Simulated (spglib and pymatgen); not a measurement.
Data:

```cif
data_Dy2Pm6
_chemical_formula_sum 'Pm6 Dy2'
_space_group_name_H-M_alt 'P 1'
_space_group_IT_number 1
_cell_length_a 7.40048
_cell_length_b 7.40048
_cell_length_c 5.78451
_cell_angle_alpha 90.000
_cell_angle_beta 90.000
_cell_angle_gamma 120.000
loop_
_space_group_symop_operation_xyz
  'x, y, z'
loop_
_atom_site_label
_atom_site_type_symbol
_atom_site_fract_x
_atom_site_fract_y
_atom_site_fract_z
_atom_site_occupancy
Pm1 Pm 0.33436 0.16718 0.75000 1
Pm2 Pm 0.66564 0.83282 0.25000 1
Pm3 Pm 0.16718 0.33436 0.25000 1
Pm4 Pm 0.83282 0.66564 0.75000 1
Pm5 Pm 0.83282 0.16718 0.75000 1
Pm6 Pm 0.16718 0.83282 0.25000 1
Dy1 Dy 0.66667 0.33333 0.25000 1
Dy2 Dy 0.33333 0.66667 0.75000 1
```

Question: What is the symmetry of this crystal? Give space group, standard cell and sites.

Answer: Hexagonal, point group 6/mmm, Pearson symbol hP8; the primitive cell holds 8 atoms. Sites, in one of the equivalent choices of origin:

Space group P6₃/mmc (No. 194); a = b = 7.4005 Å, c = 5.7845 Å, α = β = 90.00°, γ = 120.00°

| atom | site | symmetry | x | y | z |
|---|---|---|---|---|---|
| Pm | 6h | mm2 | 0.1672 | 0.3344 | 0.2500 |
| Dy | 2d | -6m2 | 0.6667 | 0.3333 | 0.2500 |

Structure: Materials Project mp-1186504, relaxed with DFT. By spglib and pymatgen, symprec 0.01 Å.
